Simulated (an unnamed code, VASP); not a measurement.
# Cross-check of NaTlCl2 between VASP and the unnamed code, part 2 of 2

Aim: how closely do two programs agree when they are given the same cell, functional and k mesh? The cell is invented: other elements were put on sites of a known structure type. It may not be a known or stable phase. The cell comes out of the VASP series on this material, whose earlier steps may have relaxed, scaled or displaced it; both programs get it as it stands.

VASP 6.6.1 and the unnamed code.

So far. Step 2 (unnamed code: single point, BLYP with D4): The run ends at a pressure of 0.18 GPa, with forces up to 4.0e-4 eV/Å.

## 5. The unnamed code: band structure, BLYP with D4

Level of this step: the unnamed code beside VASP: Kohn-Sham DFT, plane waves, BLYP with D4 (unnamed code).

Levels along a path test the potential and the projectors away from the mesh points.

The cell comes out of the VASP series on this material, whose earlier steps may have relaxed, scaled or displaced it; both programs get it as it stands.

input.yaml reads:

```yaml
crystal:
  lattice:
    - [2.1205475194, 1.2242986751, 7.3604599088]
    - [-2.1205475194, 1.2242986751, 7.3604599088]
    - [0.0, -2.4485973621, 7.360459909]
  atoms:
    - { symbol: Na, position: [0.0, 0.0, 0.0] }
    - { symbol: Tl, position: [0.5, 0.5, 0.5] }
    - { symbol: Cl, position: [0.73336467, 0.73336467, 0.73336467] }
    - { symbol: Cl, position: [0.26663533, 0.26663533, 0.26663533] }
hamiltonian:
  xc: blyp
  pseudopotentials: { kind: paw }
  dispersion: d4
kpoints:
  mp_grid: { grid: [7, 7, 7] }
  band_path:
    path:
      - [0.0, 0.0, 0.0]
      - [0.13333, 0.0, 0.0]
      - [0.3, 0.0, 0.0]
      - [0.46667, 0.0, 0.0]
      - [0.5, 0.03702, -0.03702]
      - [0.5, 0.09873, -0.09873]
      - [0.5, 0.16043, -0.16043]
      - [0.7729, 0.5, 0.2271]
      - [0.66794, 0.5, 0.33206]
      - [0.56298, 0.5, 0.43702]
      - [0.5, 0.5, 0.5]
      - [0.46667, 0.46667, 0.46667]
      - [0.3, 0.3, 0.3]
      - [0.13333, 0.13333, 0.13333]
      - [0.0, 0.0, 0.0]
      - [0.11419, 0.0, -0.11419]
      - [0.20553, 0.0, -0.20553]
      - [0.31972, 0.0, -0.31972]
      - [0.62596, 0.37404, 0.0]
      - [0.57347, 0.42653, 0.0]
      - [0.52099, 0.47901, 0.0]
      - [0.5, 0.5, 0.0]
      - [0.52099, 0.52099, 0.02468]
      - [0.57347, 0.57347, 0.08639]
      - [0.62596, 0.62596, 0.14809]
      - [0.64695, 0.64695, 0.2061]
      - [0.59447, 0.59447, 0.31107]
      - [0.54199, 0.54199, 0.41603]
      - [0.5, 0.0, 0.0]
      - [0.60496, 0.11419, 0.11419]
      - [0.70993, 0.22837, 0.22837]
      - [0.81489, 0.34256, 0.34256]
    npoints: 1
scf:
  occupations: { method: gaussian, width: 0.05 }
  n_extra_bands: 8
output:
  forces: true
  stress: true
  eigenvalues: true
```

Started as:

```bash
dft run input.yaml --threads 2 --pin off --max-ram 4608MiB --backend cpu --events-out ev --progress --plain --runs-dir out
```

Numbers of over 12 decimals in the logs are rounded to 6 here.

Log:

```text
[...]
Crystal: 4 atoms, lattice volume = 114.655 Å³
Basis set: ecut = 420 eV, 2209 PW (Γ), FFT grids on a1−a3, a2−a3, a3, exchange–correlation on 60×60×108 points (8 copies of the dense FFT grid, shifted against one another)
Bands: 26, of which v1, the nominal top of the filled ones, is band 18 counted from 1 (17 counted from 0)
Symmetry: 12 space group operations
[...]
k-point 0: bands = [... 14 lower, 1.7477, 1.7477, 1.8997, 1.8997, 7.1027, 9.1582, 9.3246, 9.3246, ... 4 higher]
  k-point 1: bands = [... 14 lower, 1.6978, 1.8255, 1.8548, 2.2795, 7.3506, 8.1002, 9.1691, 9.7437, ... 4 higher]
  k-point 2: bands = [... 14 lower, 1.5982, 1.7302, 1.7470, 2.4002, 6.8720, 7.7860, 8.8318, 10.1038, ... 4 higher]
  k-point 43: bands = [... 14 lower, 1.6364, 1.7059, 1.9195, 2.6597, 6.8607, 8.3730, 9.2060, 10.3527, ... 4 higher]
[key lines of the parts left out:]
SCF converged after 6 iterations
Free energy (F): -15138.133510 eV
Fermi energy:    4.313132 eV
P = ⅓ Tr σ = 0.1844 GPa (1.844 kbar)
```

Wall time 5.1 s (2 threads of Arm Neoverse V2, shared host); peak memory 0.42 GiB.

## 6. VASP: band structure, BLYP with D4

The same cell, functional (in two slightly different forms), mesh and smearing now go to VASP, with its own data sets and cutoff.

INCAR reads:

```
SYSTEM = NaTlCl2
PREC = Accurate
ENCUT = 400
EDIFF = 1E-06
NELM = 100
ISMEAR = 0
SIGMA = 0.05
LREAL = .FALSE.
ALGO = Normal
GGA = B5
ALDAX = 1
AGGAX = 1
AGGAC = 1
ALDAC = 0
IVDW = 13
VDW_S6 = 1
VDW_S8 = 2.34076671
VDW_A1 = 0.44488865
VDW_A2 = 4.0933009
NBANDS = 31
LORBIT = 11
LWAVE = .FALSE.
LCHARG = .FALSE.
KPAR = 2
```

POSCAR reads:

```
NaTlCl2
1.0
    2.1205475194      1.2242986751      7.3604599088
   -2.1205475194      1.2242986751      7.3604599088
    0.0000000000     -2.4485973621      7.3604599090
Na Tl Cl
1 1 2
Direct
    0.0000000000      0.0000000000      0.0000000000
    0.5000000000      0.5000000000      0.5000000000
    0.7333646700      0.7333646700      0.7333646700
    0.2666353300      0.2666353300      0.2666353300
```

KPOINTS reads:

```
Automatic mesh
0
Gamma
7 7 7
0 0 0
```

KPOINTS_OPT reads:

```
Line mode
16
Line-mode
Reciprocal
  0.00000000   0.00000000   0.00000000 GAMMA
  0.50000000   0.00000000   0.00000000 L

  0.50000000   0.00000000   0.00000000 L
  0.50000000   0.18511145  -0.18511145 B1

  0.81488855   0.50000000   0.18511145 B
  0.50000000   0.50000000   0.50000000 Z

  0.50000000   0.50000000   0.50000000 Z
  0.00000000   0.00000000   0.00000000 GAMMA

  0.00000000   0.00000000   0.00000000 GAMMA
  0.34255573   0.00000000  -0.34255573 X

  0.65744427   0.34255573   0.00000000 Q
  0.50000000   0.50000000   0.00000000 F

  0.50000000   0.50000000   0.00000000 F
  0.65744427   0.65744427   0.18511145 P1

  0.65744427   0.65744427   0.18511145 P1
  0.50000000   0.50000000   0.50000000 Z

  0.50000000   0.00000000   0.00000000 L
  0.81488855   0.34255573   0.34255573 P
```

The projector-augmented-wave data sets are Na_pv, Tl_d and Cl (PBE family, release 64).

Started as:

```bash
mpirun -np 2 vasp_std
```

Log:

```text
[banner, memory and clock lines left out]
running    2 mpi-ranks, on    1 nodes
[...]
[... a notice as in an earlier step ...]

 LDA part: xc-table for (Slater(with rela. corr.)+VWN5), standard interpolation
 POSCAR, INCAR and KPOINTS ok, starting setup
[...]
entering main loop
       N       E                     dE             d eps       ncg     rms          rms(c)
DAV:   1     0.227607219381E+03    0.22761E+03   -0.13808E+04  2824   0.845E+02
DAV:   2     0.662430954053E+01   -0.22098E+03   -0.20571E+03  2796   0.242E+02
DAV:   3    -0.125708086557E+02   -0.19195E+02   -0.18998E+02  3321   0.710E+01
DAV:   4    -0.129097109183E+02   -0.33890E+00   -0.33845E+00  3277   0.105E+01
[...]
DAV:  12    -0.118579794552E+02   -0.42866E-05   -0.71457E-05  3353   0.316E-02    0.153E-02
DAV:  13    -0.118579833795E+02   -0.39243E-05   -0.12032E-05  3102   0.163E-02    0.523E-03
DAV:  14    -0.118579836686E+02   -0.28907E-06   -0.34535E-06  3247   0.845E-03
   1 F= -.13409091E+02 E0= -.13409091E+02  d E =-.529819E-15
 Start KPOINTS_OPT (optional k-point list driver)
k-point batch [1-44\144]
       N       E                     dE             ncg
DAV:   1    -0.172964021765E+04   -0.31614E+05     2840
DAV:   2    -0.112397767695E+05   -0.95101E+04     2937
DAV:   3    -0.120463788560E+05   -0.80660E+03     3241
DAV:   4    -0.120610680575E+05   -0.14689E+02     3277
DAV:   5    -0.120614150310E+05   -0.34697E+00     3605
DAV:   6    -0.120614245275E+05   -0.94964E-02     3450
DAV:   7    -0.120614249854E+05   -0.45798E-03     3924
DAV:   8    -0.120614249917E+05   -0.62637E-05     2630
DAV:   9    -0.120614249920E+05   -0.31834E-06     2099
[...]
k-point batch [133-144\144]
       N       E                     dE             ncg
DAV:   1     0.213897045519E+05   -0.11253E+05      792
DAV:   2     0.188834269895E+05   -0.25063E+04      774
DAV:   3     0.186800998373E+05   -0.20333E+03      934
DAV:   4     0.186766690616E+05   -0.34308E+01      905
DAV:   5     0.186765878009E+05   -0.81261E-01      999
DAV:   6     0.186765852698E+05   -0.25311E-02      929
DAV:   7     0.186765851351E+05   -0.13468E-03     1109
DAV:   8     0.186765851333E+05   -0.17601E-05      729
DAV:   9     0.186765851332E+05   -0.10258E-06      589
```

From OUTCAR (step 6):

```text
  Edisp (eV):   -1.55111

  Total       0.01590     0.01590     0.02238     0.00000    -0.00000     0.00000
  in kB       0.22216     0.22216     0.31275     0.00000    -0.00000     0.00000
  external pressure =        0.25 kB  Pullay stress =        0.00 kB

 POSITION                                       TOTAL-FORCE (eV/Angst)
 -----------------------------------------------------------------------------------
      0.00000      0.00000      0.00000        -0.000000      0.000000     -0.000000
      0.00000     -0.00000     11.04069         0.000000     -0.000000     -0.000000
      0.00000     -0.00000     16.19370        -0.000000      0.000000     -0.003734
      0.00000     -0.00000      5.88768        -0.000000     -0.000000      0.003734
 -----------------------------------------------------------------------------------
    total drift:                               -0.000000     -0.000000      0.000000

  FREE ENERGIE OF THE ION-ELECTRON SYSTEM (eV)
  ---------------------------------------------------
  free  energy   TOTEN  =       -13.4090906180 eV

  energy  without entropy=      -13.4090906180  energy(sigma->0) =      -13.40909062

[... 1 part as in an earlier step ...]

[... 2 further parts left out ...]
[key lines of the parts left out:]
E-fermi :   1.1002
```

Spin-orbit coupling is off here; with elements this heavy it splits and shifts levels by tenths of an eV or more.

## 7. Side by side

Both answers:

| quantity | unnamed code | VASP | difference |
| --- | --- | --- | --- |
| pressure (GPa) | 0.18 | 0.03 | +0.16 |
| gap over the path points (eV) | 2.961 | 2.955 | +0.007 |

Levels at points of the path, from each program's valence-band top (eV; 4 filled, then empty):

| k (reciprocal lattice) | unnamed code | VASP |
| --- | --- | --- |
| 0.000 0.000 0.000 | -1.05 -1.05 -0.90 -0.90 4.30 6.36 6.52 | -1.06 -1.06 -0.91 -0.91 4.30 6.36 6.53 |
| 0.133 0.000 0.000 | -1.10 -0.98 -0.94 -0.54 4.52 5.39 6.39 | -1.11 -0.99 -0.95 -0.55 4.52 5.39 6.39 |
| 0.300 0.000 0.000 | -1.21 -1.09 -1.07 -0.41 3.98 5.01 6.00 | -1.22 -1.10 -1.08 -0.41 3.97 5.01 6.00 |
| 0.467 0.000 0.000 | -1.56 -1.28 -1.16 -0.50 3.38 5.09 5.75 | -1.57 -1.29 -1.17 -0.50 3.38 5.09 5.75 |
| 0.500 0.037 -0.037 | -1.66 -1.28 -1.23 -0.48 3.39 5.14 5.51 | -1.67 -1.29 -1.24 -0.47 3.38 5.15 5.51 |
| 0.500 0.099 -0.099 | -1.72 -1.43 -1.28 -0.45 3.52 4.67 5.42 | -1.73 -1.44 -1.29 -0.45 3.51 4.67 5.42 |
| 0.500 0.160 -0.160 | -1.75 -1.39 -1.27 -0.58 3.77 3.97 5.61 | -1.76 -1.40 -1.28 -0.58 3.77 3.96 5.62 |
| 0.773 0.500 0.227 | -1.60 -1.33 -1.20 -0.82 3.69 4.24 5.57 | -1.61 -1.34 -1.21 -0.82 3.68 4.24 5.57 |
| 0.668 0.500 0.332 | -1.28 -1.27 -1.08 -0.54 4.29 4.97 5.40 | -1.29 -1.28 -1.08 -0.54 4.29 4.97 5.40 |
| 0.563 0.500 0.437 | -1.16 -1.01 -0.87 -0.08 3.88 5.94 6.45 | -1.17 -1.02 -0.88 -0.08 3.88 5.94 6.46 |

At this near-relaxed geometry the largest component of a force difference is 4 meV/Å. Among the levels compared (up to four filled and three empty ones at each point), filled levels agree within 10 meV and empty ones within 7 meV.

## 8. Outcome

- difference in gap on the k mesh (single point, BLYP with D4): 0.0062 eV
- difference in gap over the path points (band structure, BLYP with D4): 0.0067 eV

In words: The difference in gap over the path points is 0.0067 eV (band structure, BLYP with D4), within the 0.08 eV picked in this series as the mark of a large difference. How closely two codes agree says nothing of how well the functional describes the real material.

[Lines on the potential files, build, host, timing and source positions are cut from VASP's logs without a mark.]

[Logs are printed without paths, hosts, clocks, repeated set-up lines and the standing remarks that a program may print on its own settings, such as how far it seeks lower states.]

[Hosts, paths, dates, database ids (printed as entryN), source tags and the programs' standing remarks are cut or masked in the printed files.]
